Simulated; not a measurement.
System: Sr2TiSnO6 (perovskite [001] superlattice) (P4/mmm).

The structure was built from a prototype and need not be the compound's stable phase.

```yaml
crystal:
  lattice:
    - [3.94402, 0.00000, 0.00000]
    - [0.00000, 3.94402, 0.00000]
    - [0.00000, 0.00000, 7.85799]
  atoms:
    - { symbol: Sr, position: [0.00000, 0.00000, 0.11917] }
    - { symbol: O, position: [0.50000, 0.50000, 0.12046] }
    - { symbol: Sn, position: [0.50000, 0.50000, 0.37925] }
    - { symbol: O, position: [0.50000, 0.00000, 0.37925] }
    - { symbol: O, position: [0.00000, 0.50000, 0.37925] }
    - { symbol: Sr, position: [0.00000, 0.00000, 0.63933] }
    - { symbol: O, position: [0.50000, 0.50000, 0.63803] }
    - { symbol: Ti, position: [0.50000, 0.50000, 0.87925] }
    - { symbol: O, position: [0.50000, 0.00000, 0.87925] }
    - { symbol: O, position: [0.00000, 0.50000, 0.87925] }
```

The structure was relaxed with LDA. The runs that relaxed it are not among those shown.

Gaps computed with an electronic-structure code without a self-energy: LDA 1.94 eV, LDA+SOC 1.94 eV and HSE06 3.55 eV.

**Question.** Estimate the G0W0@LDA gap with 4×4×2 mesh, 236 empty bands, screening to 90 eV, PAW set soft_1 files.

About 3.88 eV: on its mesh the run moves the gap from 1.93 eV by +1.95 eV. A band edge moves to another state on the way. Among the scalar-relativistic levels given, HSE06 is nearest (−0.33 eV). Bands and cutoff are finite, so the gap is not at the basis limit. The miss can reach some tenths of an eV and take either sign; the mesh is an error of its own. The 4×4×2 mesh is coarse for this cell (its supercell is 16 Å along the shortest edge). The RPA ε∞ on it, from the LDA start, is 4.88 and 5.19; such meshes misread the long-range screening, most where the gap is narrow. The many-body steps are scalar-relativistic: spin-orbit coupling is not in them.

Measured cost of this study's runs, whether or not they are used above (Sr2TiSnO6, 10 atoms, cutoff 420 eV), all on 4 threads of Arm Neoverse V1, shared host:

| run | level | k-mesh | empty bands | screening cutoff | frequencies | wall time |
| --- | --- | --- | --- | --- | --- | --- |
| SCF and bands | LDA | 6×6×4 | – | – | – | 7.9 s |
| G0W0 | LDA | 4×4×2 | 236 | 90 eV | contour deformation | 77 s |
| SCF and bands | HSE06 | 4×4×2 | – | – | – | 54 s |
| SCF and bands | LDA, spin-orbit | 6×6×4 | – | – | – | 33 s |

[Paths, hosts, dates, memory and timing lines, banners, echoed tables and standing remarks are left out of the program output.]

[Logs are printed without paths, hosts, clocks, repeated set-up lines and the standing remarks that a program may print on its own settings, such as how far it seeks lower states.]

[Runs of the session that timed out or met a known fault of the program may be left out.]

[Cells called generated may have been cut or substituted from an entry of the Crystallography Open Database or the Materials Project.]

[Hosts, paths, dates, database ids (printed as entryN), source tags and the programs' standing remarks are cut or masked in the printed files.]
